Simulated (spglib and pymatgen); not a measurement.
**Zr4Rh2N structure problem**

This cell was written in a non-standard basis with a shifted origin.

```yaml
crystal:
  lattice:
    - [-7.34723, -9.64833, 2.57292]
    - [-6.77819, -3.86783, -3.99275]
    - [0.23652, -8.59721, -1.69649]
  atoms:
    - { symbol: N, position: [0.89699, 0.33637, 0.48981] }
    - { symbol: N, position: [0.39699, 0.83637, 0.98981] }
    - { symbol: N, position: [0.39699, 0.33637, 0.98981] }
    - { symbol: N, position: [0.39699, 0.83637, 0.48981] }
    - { symbol: Rh, position: [0.68074, 0.26887, 0.42231] }
    - { symbol: Rh, position: [0.11324, 0.40387, 0.55731] }
    - { symbol: Rh, position: [0.04574, 0.90387, 0.05731] }
    - { symbol: Rh, position: [0.68074, 0.90387, 0.42231] }
    - { symbol: Rh, position: [0.74824, 0.76887, 0.92231] }
    - { symbol: Rh, position: [0.11324, 0.40387, 0.92231] }
    - { symbol: Rh, position: [0.68074, 0.26887, 0.05731] }
    - { symbol: Rh, position: [0.11324, 0.76887, 0.55731] }
    - { symbol: Zr, position: [0.08913, 0.45209, 0.23981] }
    - { symbol: Zr, position: [0.70485, 0.22065, 0.73981] }
    - { symbol: Zr, position: [0.33913, 0.58637, 0.73981] }
    - { symbol: Zr, position: [0.45485, 0.72065, 0.23981] }
    - { symbol: Zr, position: [0.89699, 0.83637, 0.48981] }
    - { symbol: Zr, position: [0.08913, 0.08637, 0.60553] }
    - { symbol: Zr, position: [0.89699, 0.33637, 0.98981] }
    - { symbol: Zr, position: [0.39699, 0.33637, 0.48981] }
    - { symbol: Zr, position: [0.70485, 0.58637, 0.73981] }
    - { symbol: Zr, position: [0.45485, 0.08637, 0.23981] }
    - { symbol: Zr, position: [0.33913, 0.58637, 0.10553] }
    - { symbol: Zr, position: [0.08913, 0.08637, 0.23981] }
    - { symbol: Zr, position: [0.70485, 0.58637, 0.37409] }
    - { symbol: Zr, position: [0.33913, 0.95209, 0.73981] }
    - { symbol: Zr, position: [0.89699, 0.83637, 0.98981] }
    - { symbol: Zr, position: [0.45485, 0.08637, 0.87409] }
```

### Question
What is the symmetry of this crystal? Give space group, standard cell and sites.

### Answer
Cubic, point group m-3m, Pearson symbol cF112; the primitive cell holds 28 atoms. Sites, in one of the equivalent choices of origin:

Space group Fd-3m, origin choice 1 (No. 227); a = b = c = 12.397 Å, α = β = γ = 90.00°

```csv
atom,site,symmetry,x,y,z
Zr,16c,.-3m,0.1250,0.1250,0.1250
Zr,48f,2.mm,0.0000,0.0000,0.3171
Rh,32e,.3m,0.9087,0.9087,0.9087
N,16d,.-3m,0.6250,0.6250,0.6250
```

Structure: Materials Project mp-1194108, relaxed with DFT. (spglib and pymatgen; tolerance 0.01 Å.)
